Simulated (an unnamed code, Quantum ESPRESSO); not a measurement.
# F on fcc sites of Pd(111): the work function of the upper face at a withheld member of a series

Method. Quantum ESPRESSO 7.5, PBE, GBRV ultrasoft. Slabs of 3 layers, covered on the upper face; adsorbates and the top layer relax in a periodic cell, the rest is held (the clean slab relaxes both outer layers); a run under open boundaries (ESM, bc1) gives both vacuum levels. Cells of one to 9 surface sites carry the coverages, on meshes of like density; cold smearing of 0.02 Ry. The slabs take the lattice constants of the bulk relaxed by the same program. The series steps the coverage.

```tsv
coverage	work function of the upper face (eV)
0 ML	5.234
0.1111 ML	5.655
0.1667 ML	5.871
0.25 ML	6.203
0.3333 ML	6.547
0.5 ML	7.286
0.6667 ML	7.673
0.75 ML	7.935
```

**Question.** What is the work function of the upper face at 1 ML?

**Worked estimate.** The rows at 0.6667 ML and 0.75 ML give a slope of (7.935 − (7.673))/(0.75 − (0.6667)) = 3.145, so a straight line gives 8.721 eV. A parabola through these and the row at 0.5 ML gives 8.996 eV.

**Check.** 8.578 eV. The line misses by +0.143 and the parabola by +0.418 eV. The line does better here.

**Limits.** Thin slabs, one site and one ordered pattern a coverage; no reconstruction or subsurface sites; meshes differ a little between cells.

Wall times in the study that this comes from, which may hold more runs than are used here (Quantum ESPRESSO's pw.x, PBE, 3 to 28 atoms, k-mesh 3×3×1 to 9×9×1, cutoff 40 Ry), all on 16 MPI ranks of Arm Neoverse V2, shared host:

| run | runs | wall time |
| --- | --- | --- |
| relaxation of atoms | 9 | 3.6 s to 23 min each |
| SCF | 9 | 8 s to 6.9 min each |

[Logs are printed without paths, hosts, clocks, repeated set-up lines and the standing remarks that a program may print on its own settings, such as how far it seeks lower states.]
